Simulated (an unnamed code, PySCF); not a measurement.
The pair A = PH3 (SMILES P) (first 4 atoms), B = CH3NO (SMILES NC=O); geometry from B3LYP-D3(BJ)/def2-TZVP.
(charge 0, multiplicity 1):
```xyz
10

P     -0.4628    -0.2647    -0.3723
H      0.8682     0.1849    -0.5212
H     -0.7197    -0.3456    -1.7664
H     -1.0091     1.0297    -0.2239
N     -0.3023    -1.1568     3.0355
C      0.2688     0.0430     3.2816
O      0.5011     0.8879     2.4421
H     -0.5643    -1.3903     2.0871
H     -0.4675    -1.8136     3.7771
H      0.5127     0.1906     4.3494
```

Cores are frozen in the correlated methods. Rows in 6-31G* carry no dispersion term and start afresh at each structure (6-31G* with six Cartesian d functions). MP2/6-31G* freezes PySCF's default core.

Codes used: the unnamed code with Gaussian orbitals; PySCF for 6-31G* rows. Values without a source in brackets are computed.

Total energies (hartree), monomers frozen at their geometry in the pair:

| structure | MP2/6-31G* | MP2/aug-cc-pV(D+d)Z | CCSD(T)/aug-cc-pV(D+d)Z |
|---|---|---|---|
| AB | -511.9535471 | -512.1000774 | -512.1697827 |
| A in the pair's basis | -342.5528230 | -342.6205694 | -342.6552904 |
| B in the pair's basis | -169.3972980 | -169.4742187 | -169.5095987 |
| A | -342.5516870 | -342.6195011 | -342.6541505 |
| B | -169.3940765 | -169.4736119 | -169.5089675 |

Problem. Work out the interaction energy without and with the counterpoise correction, and the superposition error, for each level.

Solution. 
E(AB) − E(A) − E(B), times 627.509 kcal/mol, with the monomers in their own basis and then in the pair's basis:
- MP2/6-31G*: -4.88 uncorrected, -2.15 corrected; the monomers gain 2.73 kcal/mol from borrowed functions
- MP2/aug-cc-pV(D+d)Z: -4.37 uncorrected, -3.32 corrected; the monomers gain 1.05 kcal/mol from borrowed functions
- CCSD(T)/aug-cc-pV(D+d)Z: -4.18 uncorrected, -3.07 corrected; the monomers gain 1.11 kcal/mol from borrowed functions
